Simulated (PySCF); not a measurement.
C₈H₈, SMILES C=c1ccc(=C)cc1.

The structure is a stationary point at PBE0-D3(BJ)/def2-SVP.

All values below come from PBE0-D3(BJ)/def2-SVP run with PySCF.

No scaling factor is applied to the harmonic values.

```csv
mode,ν (cm⁻¹),IR (km/mol),moving atoms (share of kinetic energy)
1,107,0.3,"C 78 %, H 22 %"
2,275,0.0,"C 79 %, H 21 %"
3,323,0.5,"C 64 %, H 36 %"
4,382,0.0,"C 65 %, H 35 %"
5,396,0.0,"C 62 %, H 38 %"
6,467,0.0,"C 91 %, H 9 %"
7,487,29.7,"C 55 %, H 45 %"
8,628,0.0,C 93 %
9,658,0.0,H 100 %
10,711,0.0,"H 91 %, C 9 %"
11,762,0.0,"C 79 %, H 21 %"
12,793,5.8,"C 80 %, H 20 %"
13,827,0.0,"C 90 %, H 10 %"
14,839,0.0,"H 77 %, C 23 %"
15,848,2.4,"H 65 %, C 35 %"
16,901,0.0,"H 67 %, C 33 %"
17,910,111.5,"H 60 %, C 40 %"
18,952,1.0,"H 62 %, C 38 %"
19,981,0.8,"C 70 %, H 30 %"
20,987,0.0,"H 71 %, C 29 %"
21,1016,0.0,"H 75 %, C 25 %"
22,1016,0.0,"H 74 %, C 26 %"
23,1147,5.7,"H 85 %, C 15 %"
24,1190,0.0,H 95 %
25,1304,0.0,"H 69 %, C 31 %"
26,1353,6.3,"H 73 %, C 27 %"
27,1381,0.6,"C 76 %, H 24 %"
28,1405,0.0,"H 80 %, C 20 %"
29,1462,8.5,"H 73 %, C 27 %"
30,1489,0.0,"C 85 %, H 15 %"
31,1634,0.0,"C 86 %, H 14 %"
32,1671,0.0,C 96 %
33,1702,17.1,"C 90 %, H 10 %"
34,1745,0.0,C 93 %
35,3171,0.0,H 95 %
36,3171,1.2,H 95 %
37,3196,0.0,H 92 %
38,3196,1.6,H 92 %
39,3214,21.7,"H 91 %, C 9 %"
40,3216,0.0,"H 91 %, C 9 %"
41,3277,0.1,"H 89 %, C 11 %"
42,3277,7.3,"H 89 %, C 11 %"
```
